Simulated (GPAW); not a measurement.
# 1T-TiSeTe monolayer in an electric field, part 2 of 2

How does 1T-TiSeTe monolayer screen a perpendicular field?

GPAW 26.7.0; GPAW, PAW setups; layer in a repeated cell with vacuum, relaxation of atoms and in-plane cell (the session's first sound run).

So far. Step 8 (In a field): The dipole is now 0.0232 e Å, against -0.013 in the run without a field.

### 9. In a field

Level of this step: GPAW, PAW setups; slab in vacuum (GPAW).

Input file run.py:

```python
import json
import numpy as np
from ase import Atoms
from gpaw import GPAW, PW
from gpaw.external import ConstantElectricField

slab = Atoms(
    ['Te', 'Ti', 'Se'],
    positions=[
        [1.81999, 1.05077, 9.00000],
        [0.00000, -0.00000, 10.85767],
        [0.00000, 2.10155, 12.28555]],
    cell=[[3.63999, 0.0, 0.0], [-1.81999, 3.15232, 0.0], [0.0, 0.0, 21.2855]],
    pbc=[True, True, False])

slab.calc = GPAW(mode=PW(400), xc='PBE', kpts={'size': (9, 9, 1), 'gamma': True},
                 occupations={'name': 'fermi-dirac', 'width': 0.05}, nbands='160%',
                 convergence={'density': 1e-05}, maxiter=200,
                 poissonsolver={'dipolelayer': 'xy'},
                 external=ConstantElectricField(0.2, [0, 0, 1]),
                 symmetry={'tolerance': 1e-3}, txt='slab.txt')
result = {}
energy = slab.get_potential_energy()
fermi = slab.calc.get_fermi_level()
v = slab.calc.get_electrostatic_potential().mean((0, 1)) - fermi
n = slab.calc.get_pseudo_density().mean((0, 1))
L = slab.cell[2, 2]
z = np.arange(len(v)) * L / len(v)
low, high = slab.positions[:, 2].min(), slab.positions[:, 2].max()
below, above = np.interp([low - 6.8, high + 6.8], z, v)
slopes = [np.interp(x, z, np.gradient(v, z)) for x in (low - 6.8, high + 6.8)]
eps = np.array([[slab.calc.get_eigenvalues(k, s) for k in range(len(slab.calc.get_ibz_k_points()))]
                for s in range(slab.calc.get_number_of_spins())]) - fermi
top, bottom = eps[eps < 0].max(), eps[eps > 0].min()
dipole = slab.get_dipole_moment()[2]
print(f'energy {energy:.4f} eV, Fermi level {fermi:.4f} eV, dipole {dipole:.5f} e A')
print(f'potential 6.8 A off the faces, from the Fermi level: lower {below:.4f} eV, upper {above:.4f} eV')
print(f'slope of the potential there: lower {slopes[0]:.5f}, upper {slopes[1]:.5f} eV/A')
print(f'nearest levels on the mesh: {top:.4f} and {bottom:.4f} eV')
print('magnetic moment', round(slab.get_magnetic_moment(), 3))
result.update(energy=energy, fermi=fermi, dipole=dipole, below=below, above=above, slopes=slopes, edges=[top, bottom],
              z=z.tolist(), v=v.tolist(), n=n.tolist(), positions=slab.positions.tolist(),
              forces=slab.get_forces(apply_constraint=False).tolist(), moments=slab.get_magnetic_moments().tolist())
json.dump(result, open('result.json', 'w'))
```

The run is started by

```
> OMP_NUM_THREADS=1 OPENBLAS_NUM_THREADS=1 python run.py
```

The log of the run:

```text
energy -16.0529 eV, Fermi level -1.5250 eV, dipole 0.05933 e A
potential 6.8 A off the faces, from the Fermi level: lower 5.4319 eV, upper 4.4961 eV
slope of the potential there: lower 0.00002, upper 0.00000 eV/A
nearest levels on the mesh: -0.0012 and 0.0749 eV
magnetic moment 0.0
```

Wall time 82 s (1 thread of Arm Neoverse V2, shared host); peak memory 0.29 GiB.

The dipole is now 0.0593 e Å, against -0.013 in the run without a field.

### 10. Field on

Edit run.py of step 9 so:

```diff
@@ -19,3 +19,3 @@
                  poissonsolver={'dipolelayer': 'xy'},
-                 external=ConstantElectricField(0.2, [0, 0, 1]),
+                 external=ConstantElectricField(0.3, [0, 0, 1]),
                  symmetry={'tolerance': 1e-3}, txt='slab.txt')
```

The log of the run:

```text
energy -16.0606 eV, Fermi level -1.5350 eV, dipole 0.09549 e A
potential 6.8 A off the faces, from the Fermi level: lower 5.7318 eV, upper 4.2258 eV
slope of the potential there: lower 0.00002, upper -0.00000 eV/A
nearest levels on the mesh: -0.0032 and 0.0760 eV
magnetic moment 0.0
```

The job ended after 83 s (1 thread; peak memory 0.29 GiB).

The electrostatic potential energy of an electron (without an applied field's), less the Fermi level, planar mean by z:

```
z (Å)  electrostatic potential energy of an electron (without an applied field's), less the Fermi level, planar mean (eV)
  0.0                                                                                                                4.98
  0.5                                                                                                                5.73
  1.0                                                                                                                5.73
  1.5                                                                                                                5.73
  2.0                                                                                                                5.73
  2.5                                                                                                                5.73
  3.0                                                                                                                5.73
  3.5                                                                                                                5.73
  4.0                                                                                                                5.73
  4.5                                                                                                                5.73
  5.0                                                                                                                5.73
  5.5                                                                                                                5.73
  6.0                                                                                                                5.71
  6.5                                                                                                                5.66
  7.0                                                                                                                5.47
  7.5                                                                                                                4.72
  8.0                                                                                                                1.84
  8.5                                                                                                               -7.59
  9.0                                                                                                               -18.5
  9.5                                                                                                               -8.80
 10.0                                                                                                               -2.65
 10.5                                                                                                               -8.24
 11.0                                                                                                               -11.9
 11.5                                                                                                               -6.10
 12.0                                                                                                               -12.5
 12.5                                                                                                               -13.1
 13.0                                                                                                              -0.792
 13.5                                                                                                                3.13
 14.0                                                                                                                4.00
 14.5                                                                                                                4.18
 15.0                                                                                                                4.22
 15.5                                                                                                                4.22
 16.0                                                                                                                4.23
 16.5                                                                                                                4.23
 17.0                                                                                                                4.23
 17.5                                                                                                                4.23
 18.0                                                                                                                4.23
 18.5                                                                                                                4.23
 19.0                                                                                                                4.23
 19.5                                                                                                                4.23
 20.0                                                                                                                4.23
 20.5                                                                                                                4.23
 21.0                                                                                                                4.41
```

The dipole is now 0.0955 e Å, against -0.013 in the run without a field.

### 11. The series

The members are put on one axis.

This step: induced dipole against applied field (GPAW 26.7.0).

The dipole along the normal by field:

```csv
field (V/Å),dipole along the normal (e·Å)
-0.200,-0.0849
-0.100,-0.0489
-0.050,-0.0309
0.000,-0.0130
0.050,0.00518
0.100,0.0232
0.200,0.0593
0.300,0.0955
```

### 12. What came out

* work function, upper and lower face: 5.040 and 4.838 eV
* dipole along the normal: -0.0130 e Å
* induced dipole per field: 0.361 e Å per V/Å
* out-of-plane polarisability per area, α/(ε0 A): 5.69 Å

The field induces 0.361 e Å per V/Å, a polarisable thickness α/(ε0 A) of 5.69 Å beside 3.29 Å between the outermost nuclei. A perfect conductor would give the distance between its two image planes; a dielectric of thickness t gives t(1 - 1/ε). The two faces differ by 0.20 eV, the step that the slab's dipole makes (e p/(ε0 A) gives 0.21 eV), so the dipole layer is needed. The induced dipole is linear in the field over this range. The relaxation of atoms and cell ran in a fully periodic cell without the dipole layer, so the atoms of this polar layer felt a small spurious field. The runs had no spin polarisation, so a magnetic state, which thin layers of d-metal atoms can have, wasn't tested. The layer's cell and atoms come from the relaxation; spin-orbit coupling and temperature are left out.

[Logs are printed without paths, hosts, clocks, repeated set-up lines and the standing remarks that a program may print on its own settings, such as how far it seeks lower states.]

[Hosts, paths, dates, database ids (printed as entryN), source tags and the programs' standing remarks are cut or masked in the printed files.]
